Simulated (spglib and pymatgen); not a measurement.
A powder of CeSiHRu is tetragonal.

Simulated powder pattern, Cu Kα, λ = 1.54184 Å (kinematic, ideal powder, no thermal factors, no anomalous dispersion; the 18 strongest lines at most, above 1 %, up to 2θ = 90°):

```json
[
 {"2θ (°)": "12.24", "I/Imax (%)": "17"},
 {"2θ (°)": "24.62", "I/Imax (%)": "43"},
 {"2θ (°)": "30.28", "I/Imax (%)": "5.0"},
 {"2θ (°)": "32.77", "I/Imax (%)": "100"},
 {"2θ (°)": "37.31", "I/Imax (%)": "18"},
 {"2θ (°)": "39.41", "I/Imax (%)": "50"},
 {"2θ (°)": "43.35", "I/Imax (%)": "38"},
 {"2θ (°)": "50.49", "I/Imax (%)": "13"},
 {"2θ (°)": "55.39", "I/Imax (%)": "31"},
 {"2θ (°)": "58.50", "I/Imax (%)": "19"},
 {"2θ (°)": "60.01", "I/Imax (%)": "13"},
 {"2θ (°)": "62.97", "I/Imax (%)": "12"},
 {"2θ (°)": "68.69", "I/Imax (%)": "4.6"},
 {"2θ (°)": "72.83", "I/Imax (%)": "31"},
 {"2θ (°)": "75.54", "I/Imax (%)": "8.8"},
 {"2θ (°)": "76.88", "I/Imax (%)": "14"},
 {"2θ (°)": "84.80", "I/Imax (%)": "5.2"},
 {"2θ (°)": "88.71", "I/Imax (%)": "8.6"}
]
```

Question: What lattice and cell parameters give these lines?

Answer: Centring P, a = b = 4.1748 Å, c = 7.2304 Å, α = β = γ = 90.00°. Lines: 12.24° (001), 24.62° (101)+(002), 30.28° (110), 32.77° (111)+(102), 37.31° (003), 39.41° (112), 43.35° (200)+(103), 50.49° (211)+(202), 55.39° (212)+(104), 58.50° (203), 60.01° (114), 62.97° (220)+(213), 68.69° (301)+(105), 72.83° (311)+(214), 75.54° (223), 76.88° (312), 84.80° (321)+(215), 88.71° (322)+(304). The structure behind the pattern has space group P4/nmm, origin choice 1 (No. 129); the lines alone need not fix it.

The structure is the DFT-relaxed one (GGA, GGA+U or r2SCAN) of Materials Project entry mp-604496. By spglib and pymatgen, symprec 0.01 Å.
